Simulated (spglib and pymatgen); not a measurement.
Space group Cmcm (No. 63); a = 4.3795 Å, b = 18.5218 Å, c = 6.8666 Å, α = β = γ = 90.00°

```json
[
 {"atom": "Li", "site": "8f", "symmetry": "m..", "x": "0.0000", "y": "0.1916", "z": "0.0614"},
 {"atom": "Sm", "site": "4c", "symmetry": "m2m", "x": "0.0000", "y": "0.5529", "z": "0.2500"},
 {"atom": "Sm", "site": "4c", "symmetry": "m2m", "x": "0.0000", "y": "0.3426", "z": "0.2500"},
 {"atom": "Ge", "site": "8f", "symmetry": "m..", "x": "0.0000", "y": "0.0622", "z": "0.5666"},
 {"atom": "Ge", "site": "4c", "symmetry": "m2m", "x": "0.0000", "y": "0.7205", "z": "0.2500"}
]
```

Generate every atomic position in the conventional cell.

28 atoms, in fractional coordinates:

```json
[
 {"atom": "Li", "x": "0.0000", "y": "0.1916", "z": "0.0614"},
 {"atom": "Li", "x": "0.0000", "y": "0.1916", "z": "0.4386"},
 {"atom": "Li", "x": "0.0000", "y": "0.8084", "z": "0.5614"},
 {"atom": "Li", "x": "0.0000", "y": "0.8084", "z": "0.9386"},
 {"atom": "Li", "x": "0.5000", "y": "0.3084", "z": "0.5614"},
 {"atom": "Li", "x": "0.5000", "y": "0.3084", "z": "0.9386"},
 {"atom": "Li", "x": "0.5000", "y": "0.6916", "z": "0.0614"},
 {"atom": "Li", "x": "0.5000", "y": "0.6916", "z": "0.4386"},
 {"atom": "Sm", "x": "0.0000", "y": "0.4471", "z": "0.7500"},
 {"atom": "Sm", "x": "0.0000", "y": "0.5529", "z": "0.2500"},
 {"atom": "Sm", "x": "0.5000", "y": "0.0529", "z": "0.2500"},
 {"atom": "Sm", "x": "0.5000", "y": "0.9471", "z": "0.7500"},
 {"atom": "Sm", "x": "0.0000", "y": "0.3426", "z": "0.2500"},
 {"atom": "Sm", "x": "0.0000", "y": "0.6574", "z": "0.7500"},
 {"atom": "Sm", "x": "0.5000", "y": "0.1574", "z": "0.7500"},
 {"atom": "Sm", "x": "0.5000", "y": "0.8426", "z": "0.2500"},
 {"atom": "Ge", "x": "0.0000", "y": "0.0622", "z": "0.5666"},
 {"atom": "Ge", "x": "0.0000", "y": "0.0622", "z": "0.9334"},
 {"atom": "Ge", "x": "0.0000", "y": "0.9378", "z": "0.0666"},
 {"atom": "Ge", "x": "0.0000", "y": "0.9378", "z": "0.4334"},
 {"atom": "Ge", "x": "0.5000", "y": "0.4378", "z": "0.0666"},
 {"atom": "Ge", "x": "0.5000", "y": "0.4378", "z": "0.4334"},
 {"atom": "Ge", "x": "0.5000", "y": "0.5622", "z": "0.5666"},
 {"atom": "Ge", "x": "0.5000", "y": "0.5622", "z": "0.9334"},
 {"atom": "Ge", "x": "0.0000", "y": "0.2795", "z": "0.7500"},
 {"atom": "Ge", "x": "0.0000", "y": "0.7205", "z": "0.2500"},
 {"atom": "Ge", "x": "0.5000", "y": "0.2205", "z": "0.2500"},
 {"atom": "Ge", "x": "0.5000", "y": "0.7795", "z": "0.7500"}
]
```

Structure: Materials Project mp-1104144, relaxed with DFT. Analysis: spglib and pymatgen, 0.01 Å.
